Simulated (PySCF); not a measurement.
Gas-phase reaction: 2 SiOCl₂ + 2 SiCl₄ ⇌ 4 SiCl₃ + O₂

Computed with PySCF (xtb for GFN2) and rigid-rotor harmonic-oscillator thermochemistry at 1 bar. † marks an energy on the PBE0/def2-TZVP geometry and frequencies; other levels use their own. CCSD(T) freezes the core. 6-31G* has spherical d functions here. Open shells (unrestricted): SiCl₃ (multiplicity 2), O₂ (multiplicity 3); the rest are closed-shell singlets. GFN2 has no spin-polarisation term. B3LYP is the form with VWN-RPA correlation. SiOCl₂: computed as isolated molecules; such fragments, hydroxides, amides, oligomers or adducts are transient or little studied in the gas. CCSD(T) isn't extrapolated to the basis-set limit.

| level | ΔH°(298 K), kJ |
|---|---|
| B3LYP/6-31G* | … |
| B3LYP/def2-TZVP† | 846 |
| CCSD(T)/def2-SVP† | 844 |
| GFN2-xTB | … |
| HF/6-31G* | … |
| M06-2X/def2-TZVP† | 875 |
| PBE/def2-SVP | 768 |
| PBE/def2-TZVP† | 821 |
| LDA/def2-TZVP† | 927 |
| ωB97M-V/def2-TZVP† | … |
| ωB97X-V/def2-TZVP† | 897 |

Q: Some entries are withheld; supply them.

A: 
- B3LYP/6-31G*, ΔH°(298 K), kJ: 782
- GFN2-xTB, ΔH°(298 K), kJ: 1399
- HF/6-31G*, ΔH°(298 K), kJ: 617
- ωB97M-V/def2-TZVP†, ΔH°(298 K), kJ: 935
